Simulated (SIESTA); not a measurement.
SIESTA 5.4.2, DFT, PBE, numerical atomic orbitals DZP, PseudoDojo PBE standard norm-conserving (rewritten from UPF to PSML): LaCN2Cl, atoms displaced (from the phase in space group 11, mp-567373) (C2N4Cl2La2), 10 atoms. Basis and mesh were picked for this test and aren't claimed converged.

| Quantity | Value |
|---|---|
| cell | 5.36, 4.04, 7.63 Å; 90, 100.3, 90° |
| distance to the nearest atom | 1.17 to 3.05 Å |
| task | scf |
| k mesh | 4×6×4 |
| PAO.BasisSize | DZP |
| PAO.EnergyShift | 0.01 Ry |
| MeshCutoff | 300 Ry |
| ElectronicTemperature | 300 K |
| MaxSCFIterations | 200 |
| SCF.DM.Tolerance | 0.0001 |
| Diag.ParallelOverK | true |
| SolutionMethod | diagon (default) |
| Diag.Algorithm | Divide-and-Conquer (default) |
| SCF.H.Tolerance | 0.001 eV (default) |
| k-points | 60 |
| basis orbitals | 142 |
| electrons | 64 |
| real-space mesh | 60×48×80 |

Settings of this run: SCF.Mixer.Method = linear, SCF.Mixer.Weight = 0.25, SCF.Mixer.History = 6, SCF.Mix = Hamiltonian, SCF.Mix.First = true; 2 ranks.

```
iteration  FreeEng (eV)     dDmax  dHmax (eV)
---------  ------------  --------  ----------
1          -4260.315928  1.684001    8.040719
2          -4266.414855  0.087129    2.808328
3          -4267.024528  0.041816    1.008470
4          -4267.116301  0.021407    0.512837
5          -4267.135081  0.011977    0.281529
6          -4267.140451  0.007223    0.165206
7          -4267.142422  0.004575    0.101560
8          -4267.143248  0.002984    0.064256
9          -4267.143616  0.001981    0.041335
10         -4267.143785  0.001329    0.026834
11         -4267.143864  0.000938    0.017500
12         -4267.143902  0.000678    0.011594
13         -4267.143920  0.000490    0.008666
14         -4267.143929  0.000355    0.006478
15         -4267.143934  0.000257    0.004841
16         -4267.143936  0.000186    0.003614
17         -4267.143937  0.000134    0.002697
18         -4267.143938  0.000097    0.002010
19         -4267.143938  0.000070    0.001498
20         -4267.143938  0.000051    0.001115
21         -4267.143938  0.000037    0.000830
```

It converged after 21 SCF iterations.

### Question
The cycle is slow. Which setting should be changed?

### Answer
This is not unique; one that fits is SCF.Mixer.Method = Broyden (11 SCF iterations), all else kept. The first change moves the result by: energy equal as printed, forces (largest component) 0.62 meV/Å, pressure under 0.001 GPa. Counts are of single runs.
